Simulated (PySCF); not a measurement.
C₃H₉Al, SMILES C[CH](C)[AlH2].

The structure is a stationary point at ωB97X-D3(BJ)/def2-SVP. The structure was generated by enumeration; whether it is a known compound was not checked.

These are PBE/def2-TZVP run with PySCF values and carry that method's errors.

Symmetry labels are those of the subgroup Cs that the program uses (full group Cs).

Question: List the valence orbital energies around the gap with their symmetry. (Estimate from the structure and the level; the computed values follow.)

Answer: 
```
orbital  symmetry  energy (eV)
-------  --------  -----------
HOMO−7         A'       -10.68
HOMO−6         A"        -9.74
HOMO−5         A'        -9.20
HOMO−4         A"        -9.17
HOMO−3         A"        -8.12
HOMO−2         A'        -8.05
HOMO−1         A"        -6.98
HOMO           A'        -5.99
LUMO           A'        -2.15
LUMO+1         A'        -0.09
LUMO+2         A'         0.68
LUMO+3         A"         1.04
```
